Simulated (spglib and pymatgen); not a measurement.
The cell below is in an arbitrary setting: basis, origin, orientation and order of atoms are not standard.

```xyz
10
Lattice="1.8562 1.8562 7.0556 -1.8562 -1.8562 21.1669 0.0000 -3.7124 0.0000" Properties=species:S:1:pos:R:3 pbc="T T T"
Co     0.1459    -2.6274    22.5962
Co     0.1459    -2.6274     1.4293
Co     0.1459    -2.6274    15.5406
Co     0.1459    -2.6274     8.4849
Rb     0.1459    -0.7712    26.1240
Rb     0.1459    -0.7712    12.0128
S      0.1459    -0.7712    21.1896
S      0.1459    -0.7712    16.9469
S      0.1459    -0.7712     2.8357
S      0.1459    -0.7712     7.0783
```

Task: Find the space group, the conventional cell and the occupied Wyckoff positions.

Result: Tetragonal, point group 4/mmm, Pearson symbol tI10; the primitive cell holds 5 atoms. Sites, in one of the equivalent choices of origin:

Space group I4/mmm (No. 139); a = b = 3.7124 Å, c = 14.1112 Å, α = β = γ = 90.00°

```tsv
atom	site	symmetry	x	y	z
Rb	2a	4/mmm	0.0000	0.0000	0.0000
Co	4d	-4m2	0.0000	0.5000	0.2500
S	4e	4mm	0.0000	0.0000	0.3497
```

Structure: Materials Project mp-560663, relaxed with DFT. Worked out with spglib and pymatgen to 0.01 Å.
